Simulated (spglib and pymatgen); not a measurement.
Space group R-3, hexagonal axes (No. 148); a = 7.476 Å, b = 7.476 Å, c = 7.271 Å, α = 90.00°, β = 90.00°, γ = 120.00°

| atom | site | symmetry | x | y | z |
|---|---|---|---|---|---|
| Ba | 3b | -3. | 0.0000 | 0.0000 | 0.5000 |
| Ir | 3a | -3. | 0.0000 | 0.0000 | 0.0000 |
| F | 18f | 1 | 0.1394 | 0.2368 | 0.1650 |

Problem. List all atoms of the conventional cell.

Solution. 24 atoms, in fractional coordinates:

```csv
atom,x,y,z
Ba,0.0000,0.0000,0.5000
Ba,0.3333,0.6667,0.1667
Ba,0.6667,0.3333,0.8333
Ir,0.0000,0.0000,0.0000
Ir,0.3333,0.6667,0.6667
Ir,0.6667,0.3333,0.3333
F,0.0965,0.5693,0.8317
F,0.0974,0.8606,0.1650
F,0.1394,0.2368,0.1650
F,0.1939,0.4299,0.5017
F,0.2359,0.8061,0.5017
F,0.2368,0.0974,0.8350
F,0.4299,0.2359,0.4983
F,0.4307,0.5273,0.8317
F,0.4727,0.9035,0.8317
F,0.5273,0.0965,0.1683
F,0.5693,0.4727,0.1683
F,0.5701,0.7641,0.5017
F,0.7632,0.9026,0.1650
F,0.7641,0.1939,0.4983
F,0.8061,0.5701,0.4983
F,0.8606,0.7632,0.8350
F,0.9026,0.1394,0.8350
F,0.9035,0.4307,0.1683
```

The structure is the DFT-relaxed one (GGA, GGA+U or r2SCAN) of Materials Project entry mp-13545. By spglib and pymatgen, symprec 0.01 Å.
